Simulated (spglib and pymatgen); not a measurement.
Consider the following.

```
CELL_PARAMETERS angstrom
      6.85762    -2.91018     0.00000
      6.85762     2.91018     0.00000
     -0.87864     0.00000    14.60918
ATOMIC_POSITIONS crystal
  Pb 0.43194 0.56806 0.75000
  Pb 0.56806 0.43194 0.25000
  Pb 0.18724 0.22430 0.84608
  Pb 0.81276 0.77570 0.15392
  Pb 0.77570 0.81276 0.65392
  Pb 0.22430 0.18724 0.34608
  Se 0.11098 0.09744 0.12859
  Se 0.88902 0.90256 0.87141
  Se 0.90256 0.88902 0.37141
  Se 0.09744 0.11098 0.62859
  I  0.64725 0.63259 0.94711
  I  0.35275 0.36741 0.05289
  I  0.36741 0.35275 0.55289
  I  0.63259 0.64725 0.44711
  O  0.06423 0.62601 0.80144
  O  0.93577 0.37399 0.19856
  O  0.37399 0.93577 0.69856
  O  0.62601 0.06423 0.30144
  O  0.02850 0.93962 0.64512
  O  0.97150 0.06038 0.35488
  O  0.06038 0.97150 0.85488
  O  0.93962 0.02850 0.14512
  O  0.90424 0.37374 0.70167
  O  0.09576 0.62626 0.29833
  O  0.62626 0.09576 0.79833
  O  0.37374 0.90424 0.20167
```

Question: Determine the space group and list the independent atoms.

Answer: Monoclinic, point group 2/m, Pearson symbol mS52; the primitive cell holds 26 atoms. Sites, in one of the equivalent choices of origin:

Space group C2/c (No. 15); a = 13.7152 Å, b = 5.8204 Å, c = 14.6356 Å, α = 90.00°, β = 93.44°, γ = 90.00°

```csv
atom,site,symmetry,x,y,z
Pb,4e,2,0.0000,0.5681,0.2500
Pb,8f,1,0.2058,0.0185,0.3461
Se,8f,1,0.1042,0.0068,0.1286
I,8f,1,0.3601,0.0073,0.5529
O,8f,1,0.3451,0.2809,0.3014
O,8f,1,0.0159,0.0444,0.8549
O,8f,1,0.1390,0.2348,0.2017
```

Coordinates from mp-1193210 of the Materials Project (computed, not measured). By spglib and pymatgen, symprec 0.01 Å.
